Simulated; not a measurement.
## the Si face of 3C-SiC(111): modes of surface species

Aim: bond lengths and vibrational modes of species bound on the Si face of 3C-SiC(111).

Method: DFT PBE, scalar-relativistic, plane waves, PAW; PAW set soft_1.

## 1. The bulk crystal behind the slab

It takes space group F-43m (No. 216, cubic). The conventional cell has a = 4.370 Å, b = 4.370 Å, c = 4.370 Å, α = 90.00°, β = 90.00°, γ = 90.00°. Nearest to Si lie 4 C at 1.89 Å. C has 4 Si at 1.89 Å nearest. Farther neighbours are not listed.

Structure file:

```cif
data_structure
_symmetry_space_group_name_H-M 'P 1'
_symmetry_Int_Tables_number 1
_cell_length_a 3.0901
_cell_length_b 3.0901
_cell_length_c 3.0901
_cell_angle_alpha 60.000
_cell_angle_beta 60.000
_cell_angle_gamma 60.000
_cell_volume 20.86
loop_
_atom_site_label
_atom_site_type_symbol
_atom_site_fract_x
_atom_site_fract_y
_atom_site_fract_z
_atom_site_occupancy
Si1 Si 0.00000 0.00000 0.00000 1
C2 C 0.25000 0.25000 0.25000 1
```

## 2. Relaxation of the host

The host crystal is relaxed at the same level, and its volume sets the scale of the cells that follow.

File input.yaml:

```yaml
crystal:
  lattice:
    - [0.0, 2.185, 2.185]
    - [2.185, 0.0, 2.185]
    - [2.185, 2.185, 0.0]
  atoms:
    - { symbol: Si, position: [0.0, 0.0, 0.0] }
    - { symbol: C, position: [0.25, 0.25, 0.25] }
kpoints:
  mp_grid: { grid: [12, 12, 12] }
hamiltonian:
  xc: pbe
  pseudopotentials: { kind: paw, paw: { folder: soft_1 } }
scf:
  occupations: { method: gaussian, width: 0.02 }
output:
  forces: true
  stress: true
  eigenvalues: true
relax:
  adjacent_minimum: "off"
  f_tol: 0.002
  max_steps: 60
  cell: { stress_tol: 0.02 }
```

Launch:

```bash
$ dft run input.yaml --threads 8 --pin off --max-ram 20480MiB --backend cpu --events-out ev --progress --plain --runs-dir out
```

Numbers of over 12 decimals in the logs are rounded to 6 here.

The program printed:

```text
The last accepted step is kept in <dir> (removed where the run ends without a failure and the disk answers)
Engine: dft, aarch64-unknown-linux-gnu
Pseudopotentials: kind: paw
Pseudopotential: Si, paw, valence charge 4, recommended cutoff 420 eV (normal), soft_1/Si.paw
Pseudopotential: C, paw, valence charge 4, recommended cutoff 420 eV (normal), soft_1/C.paw
Functional definition: PBE
[...]
--- Relaxed structure (3 steps of the walk, 3 accepted, 1 SCFs on fresh bases) ---
  F+E_penalty+E_count = -887.16294756 eV   max|allowed force component| = 4.626e-17 eV/Å   (the final SCF, on the basis selected at the relaxed cell)
  cell:  # Å, volume = 21.0011 Å³
    - [0, 2.189797, 2.189797]
    - [2.189797, 0, 2.189797]
    - [2.189797, 2.189797, 0]
  atoms:
    - { symbol: Si, position: [0, 0, 0] }
    - { symbol: C, position: [0.25, 0.25, 0.25] }
[key lines of the parts left out:]
SCF converged after 5 iterations
Free energy (F): -887.162948 eV
Fermi energy:    9.982216 eV
P = ⅓ Tr σ = 0.0171 GPa (0.171 kbar)
```

It took 2.2 s on 8 threads of Arm Neoverse N1, shared host; peak memory 0.3 GiB; 13 s of CPU time.

Relaxation path:

| step | energy less that of the first step (eV) | largest force component (eV/Å) | pressure (GPa) | volume (Å³) |
| --- | --- | --- | --- | --- |
| 1 | 0.0000 | 0.0000 | 1.44 | 20.86 |
| 2 | -0.0004 | 0.0000 | 0.67 | 20.94 |
| 3 | -0.0005 | 0.0000 | 0.01 | 21.00 |
| 4* | -0.0006 | 0.0000 | 0.02 | 21.00 |

Relaxation steps marked * repeat the geometry before them on a plane-wave basis chosen anew for their cell, so energy and pressure can jump there.

Forces are held to the 24 operations that the run works with; a distortion that breaks them can't arise in this run.

| conventional cell, symmetrised | before | after | change |
| --- | --- | --- | --- |
| a (Å) | 4.370 | 4.380 | +0.2 % |
| b (Å) | 4.370 | 4.380 | +0.2 % |
| c (Å) | 4.370 | 4.380 | +0.2 % |
| volume (Å³/atom) | 10.43 | 10.50 | +0.7 % |

The relaxed structure:

```xyz
2
Lattice="0.0000 2.1898 2.1898 2.1898 0.0000 2.1898 2.1898 2.1898 0.0000" Properties=species:S:1:pos:R:3 pbc="T T T"
Si    0.0000    0.0000    0.0000
C     1.0949    1.0949    1.0949
```

Numbers from this step:

| Quantity | Value |
| --- | --- |
| pressure | 0.01707 GPa |
| gap on the k-mesh | 1.373 eV |
| volume per atom | 10.50 Å³ |

The forces vanish by symmetry.

## 3. Relaxation in the fixed cell: H

The slab carries H. Its plane takes the lattice constant of the bulk relaxed at this level. The lowest layers and the H atoms that close the back face are held, and the other atoms relax. The program lengthens the typed cell of 28.3 Å along the normal to 50.4 Å, as its cut-off of the electrostatics needs, and moves no atom.

System of this step: H on the Si face of 3C-SiC(111). The cell holds 12 atoms: 5 C, 5 Si and 2 H. Cell: a = 3.097 Å, b = 3.097 Å, c = 50.404 Å, α = 90.0°, β = 90.0°, γ = 120.0°. It derives from SiC. Vacuum lies along c.

File input.yaml:

```yaml
crystal:
  lattice:
    - [3.0968445432, 0.0, 0.0]
    - [-1.5484222716, 2.6819455858, 0.0]
    - [0.0, 0.0, 28.3349159162]
  atoms:
    - { symbol: C, position: [0.0, 0.0, 0.304179] }
    - { symbol: Si, position: [0.333333, 0.666667, 0.326488] }
    - { symbol: C, position: [0.333333, 0.666667, 0.393417] }
    - { symbol: Si, position: [0.666667, 0.333333, 0.415727] }
    - { symbol: C, position: [0.666667, 0.333333, 0.482656] }
    - { symbol: Si, position: [0.0, 0.0, 0.504965] }
    - { symbol: C, position: [0.0, 0.0, 0.571894] }
    - { symbol: Si, position: [0.333333, 0.666667, 0.594203] }
    - { symbol: C, position: [0.333333, 0.666667, 0.661132] }
    - { symbol: Si, position: [0.666667, 0.333333, 0.683442] }
    - { symbol: H, position: [0.0, 0.0, 0.265272] }
    - { symbol: H, position: [0.666667, 0.333333, 0.734728] }
  periodic: [true, true, false]
kpoints:
  mp_grid: { grid: [10, 10, 1] }
hamiltonian:
  xc: pbe
  pseudopotentials: { kind: paw, paw: { folder: soft_1 } }
scf:
  occupations: { method: gaussian, width: 0.03 }
output:
  forces: true
  eigenvalues: true
relax:
  adjacent_minimum: "off"
  f_tol: 0.003
  max_steps: 120
  constraints: [{ sites: [0, 1, 10] }]
```

The program printed:

```text
Warning: crystal.periodic: the lattice vector that does not repeat stood 0.000° off the slab's normal, 28.335 Å along it as the deck builds it. The run solves the slab on a vector along the normal, 50.404 Å long, with every atom where it was (on the deck's vector they left 15.03 Å outside them, and the widest stretch free of ions among them is 1.90 Å). A fractional position that the run reports is one of the run's ce [...]
Warning: the atoms were moved onto the symmetric positions of the space group found under crystal.symmetry.tolerance 1.0e-5 (fractional; no operation is sought that the atoms, as they stand in a round, miss by more than twice it, and no atom is moved by as much as it), and the run uses the moved positions. Before a round's move an operation carried an atom to 3.10e-6 Å from where it should land, the largest such dist [...]
[...]
crystal.periodic: the lattice vector that does not repeat stood 0.000° off the slab's normal, 28.335 Å along it as the deck builds it. The run solves the slab on a vector along the normal, 50.404 Å long, with every atom where it was (on the deck's vector they left 15.03 Å outside them, and the widest stretch free of ions among them is 1.90 Å). A fractional position that the run reports is one of the run's cell, which [...]
[...]
Crystal: 12 atoms, lattice volume = 418.634 Å³
Basis set: ecut = 420 eV, 8137 PW (Γ), exchange–correlation on 48×48×720 points (8 copies of the dense FFT grid, shifted against one another)
Bands: 33, of which v1, the nominal top of the filled ones, is band 21 counted from 1 (20 counted from 0)
Symmetry: 6 space group operations
[...]
k-points: 14 of 100 (time reversal used)
[...]
SCF iter   1: F=—  HF=-4477.389423 eV  |F-HF|=—  |Δ(HF+E_count)|=         —  Δρ=7.72e-2  dr2=3.13e1  ethr=3.10e-3  ⟨swp⟩=14.1  Hψ=4339  notcnv=0  defer=4
[...]
SCF iter  13: F=-4467.613207 eV  HF=-4467.613207 eV  |F-HF|=4.55e-12  |Δ(HF+E_count)|=   2.76e-9  Δρ=3.94e-7  dr2=8.43e-10  ethr=1.83e-11  ⟨swp⟩=3.5  Hψ=1677  notcnv=0
SCF 1 converged in 13 iterations: F = -4467.613207 eV  dr2 = 8.43e-10
[...]
relax step   1: F+E_penalty+E_count = -4467.61320704 eV  Δ(F+E_penalty+E_count) = +0.000e0 eV  max|allowed force component| = 1.072e0 eV/Å  Δτ_max = 0.0000 Å  (13 SCF iters, dr2 threshold 2.25e-7 eV, accepted)
[...]
SCF iter   4: F=-4467.631806 eV  HF=-4467.631809 eV  |F-HF|=3.91e-6  |Δ(HF+E_count)|=   1.98e-5  Δρ=3.53e-5  dr2=8.38e-6  ethr=1.71e-7  ⟨swp⟩=26.6  Hψ=4064  notcnv=0
SCF 2 converged in 4 iterations: F = -4467.631806 eV  dr2 = 8.38e-6
relax step   2: F+E_penalty+E_count = -4467.63180558 eV  Δ(F+E_penalty+E_count) = -1.860e-2 eV  max|allowed force component| = 3.045e-1 eV/Å  Δτ_max = 0.0163 Å  (4 SCF iters, dr2 threshold 7.18e-5 eV, accepted)
SCF iter   1: F=—  HF=-4467.634465 eV  |F-HF|=—  |Δ(HF+E_count)|=         —  Δρ=5.08e-4  dr2=8.44e-4  ethr=2.37e-5  ⟨swp⟩=3.1  Hψ=1045  notcnv=0  defer=72
[...]
SCF iter   5: F=-4467.634145 eV  HF=-4467.634146 eV  |F-HF|=2.32e-7  |Δ(HF+E_count)|=   1.37e-7  Δρ=7.99e-6  dr2=5.76e-7  ethr=7.19e-9  ⟨swp⟩=12.3  Hψ=2493  notcnv=0
SCF 3 converged in 5 iterations: F = -4467.634145 eV  dr2 = 5.76e-7
relax step   3: F+E_penalty+E_count = -4467.63414529 eV  Δ(F+E_penalty+E_count) = -2.340e-3 eV  max|allowed force component| = 1.255e-2 eV/Å  Δτ_max = 0.0140 Å  (5 SCF iters, dr2 threshold 5.80e-6 eV, accepted)
[...]
relax step   4: F+E_penalty+E_count = -4467.63414564 eV  Δ(F+E_penalty+E_count) = -3.449e-7 eV  max|allowed force component| = 1.297e-2 eV/Å  Δτ_max = 0.0000 Å  (6 SCF iters, accepted)
[...]
relax step   5: F+E_penalty+E_count = -4467.63415400 eV  Δ(F+E_penalty+E_count) = -8.359e-6 eV  max|allowed force component| = 4.341e-3 eV/Å  Δτ_max = 0.0010 Å  (7 SCF iters, accepted)
SCF iter   1: F=—  HF=-4467.634278 eV  |F-HF|=—  |Δ(HF+E_count)|=         —  Δρ=1.15e-5  dr2=1.56e-6  ethr=1.33e-8  ⟨swp⟩=2.9  Hψ=985  notcnv=0
[...]
SCF iter   4: F=-4467.634155 eV  HF=-4467.634155 eV  |F-HF|=4.32e-9  |Δ(HF+E_count)|=   2.30e-9  Δρ=9.78e-7  dr2=6.19e-9  ethr=2.14e-11  ⟨swp⟩=12.8  Hψ=2784  notcnv=0
SCF 6 converged in 4 iterations: F = -4467.634155 eV  dr2 = 6.19e-9
relax step   6: F+E_penalty+E_count = -4467.63415468 eV  Δ(F+E_penalty+E_count) = -6.810e-7 eV  max|allowed force component| = 2.809e-4 eV/Å  Δτ_max = 0.0002 Å  (4 SCF iters, accepted)
SCF converged after 4 iterations
Free energy (F): -4467.634155 eV
[...]
Internal energy: -4467.634155 eV  (E = F + TS)
E sigma→0 (E₀):  -4467.634155 eV
Fermi energy:    -4.109861 eV
[...]
--- Forces (eV/Å), atoms counted from 1 ---
  atom   1  C      0.00000000     0.00000000     0.68693538
  atom   2  Si     0.00000000    -0.00000000    -0.66435188
  atom   3  C     -0.00000000     0.00000000    -0.00011794
  atom   4  Si     0.00000000    -0.00000000    -0.00018377
  atom   5  C     -0.00000000     0.00000000    -0.00014487
  atom   6  Si     0.00000000    -0.00000000    -0.00001550
  atom   7  C     -0.00000000     0.00000000    -0.00002490
  atom   8  Si     0.00000000    -0.00000000    -0.00010814
  atom   9  C     -0.00000000     0.00000000    -0.00014233
  atom  10  Si     0.00000000    -0.00000000     0.00028090
  atom  11  H      0.00000000    -0.00000000    -0.02221283
  atom  12  H     -0.00000000     0.00000000     0.00005296
  max |Σ_I F_I| component: 3.29e-5 eV/Å
--- Band table (eV; the first three rows and the last of 14) ---
  k-point 0: bands = [... 17 lower, -5.2072, -5.2072, -4.9629, -4.9629, -1.5262 (-1.5264°), -0.4543, 0.0751, 0.3016, ... 8 higher]
  k-point 1: bands = [... 17 lower, -5.6941, -5.5131, -5.3331, -5.0747, -1.3487 (-1.3488°), -0.2517, 0.2432, 0.5337, ... 8 higher]
  k-point 2: bands = [... 17 lower, -6.1893, -5.7451, -5.7100, -5.3915, -0.8656 (-0.8656°), -0.6372 (-0.6372°), -0.2965 (-0.2966°), 0.2582, ... 8 higher]
  k-point 13: bands = [... 17 lower, -7.6478, -7.5897, -7.5021, -7.0538, -1.0587, -0.9970, -0.2615, -0.2305, ... 8 higher]
  ° read free of the cell's end (the report's vacuum.weakly_bound_levels)
--- Relaxed structure (6 steps of the walk, 6 accepted, 0 SCFs on fresh bases) ---
  F+E_penalty+E_count = -4467.63415468 eV   max|allowed force component| = 2.809e-4 eV/Å
  cell:  # Å, volume = 418.6338 Å³
    - [3.096844, 0.0, 0.0]
    - [-1.548422, 2.681946, 0.0]
    - [0.0, 0.0, 50.403993]
  atoms:
    - { symbol: C, position: [0.0, 0.0, 0.170996] }
    - { symbol: Si, position: [0.333333, 0.666667, 0.183537] }
    - { symbol: C, position: [0.333333, 0.666667, 0.221098] }
    - { symbol: Si, position: [0.666667, 0.333333, 0.233644] }
    - { symbol: C, position: [0.666667, 0.333333, 0.271263] }
    - { symbol: Si, position: [-1.0799594807821735e-19, 0, 0.283809] }
    - { symbol: C, position: [-1.078085274399483e-19, 0, 0.321434] }
    - { symbol: Si, position: [0.333333, 0.666667, 0.333974] }
    - { symbol: C, position: [0.333333, 0.666667, 0.371608] }
    - { symbol: Si, position: [0.666667, 0.333333, 0.383888] }
    - { symbol: H, position: [0.0, 0.0, 0.149124] }
    - { symbol: H, position: [0.666667, 0.333333, 0.413654] }
```

The job ended after 39 s (8 threads; peak memory 1 GiB).

Relaxation path:

| step | energy less that of the first step (eV) | largest force component (eV/Å) |
| --- | --- | --- |
| 1 | 0.0000 | 1.0715 |
| 2 | -0.0186 | 0.3045 |
| 3 | -0.0209 | 0.0125 |
| 4 | -0.0209 | 0.0130 |
| 5 | -0.0209 | 0.0043 |
| 6 | -0.0209 | 0.0003 |

The run keeps the 6 symmetry operations that it works with, so distortions that break them were not tested.

The atoms that moved most (Å):

| atom | dx | dy | dz | length |
| --- | --- | --- | --- | --- |
| H12 | 0.000 | 0.000 | 0.031 | 0.031 |
| Si10 | 0.000 | 0.000 | -0.016 | 0.016 |

The relaxed structure:

```cif
data_structure
_symmetry_space_group_name_H-M 'P 1'
_symmetry_Int_Tables_number 1
_cell_length_a 3.0968
_cell_length_b 3.0968
_cell_length_c 50.4040
_cell_angle_alpha 90.000
_cell_angle_beta 90.000
_cell_angle_gamma 120.000
_cell_volume 418.63
loop_
_atom_site_label
_atom_site_type_symbol
_atom_site_fract_x
_atom_site_fract_y
_atom_site_fract_z
_atom_site_occupancy
C1 C 0.00000 0.00000 0.17100 1
Si2 Si 0.33333 0.66667 0.18354 1
C3 C 0.33333 0.66667 0.22110 1
Si4 Si 0.66667 0.33333 0.23364 1
C5 C 0.66667 0.33333 0.27126 1
Si6 Si 0.00000 0.00000 0.28381 1
C7 C 0.00000 0.00000 0.32143 1
Si8 Si 0.33333 0.66667 0.33397 1
C9 C 0.33333 0.66667 0.37161 1
Si10 Si 0.66667 0.33333 0.38389 1
H11 H 0.00000 0.00000 0.14912 1
H12 H 0.66667 0.33333 0.41365 1
```

The largest force component left on a free atom is 0.28 meV/Å.

(Part 1 of 3 ends here.)

[Logs are printed without paths, hosts, clocks, repeated set-up lines and the standing remarks that a program may print on its own settings, such as how far it seeks lower states.]

[Hosts, paths, dates, database ids (printed as entryN), source tags and the programs' standing remarks are cut or masked in the printed files.]
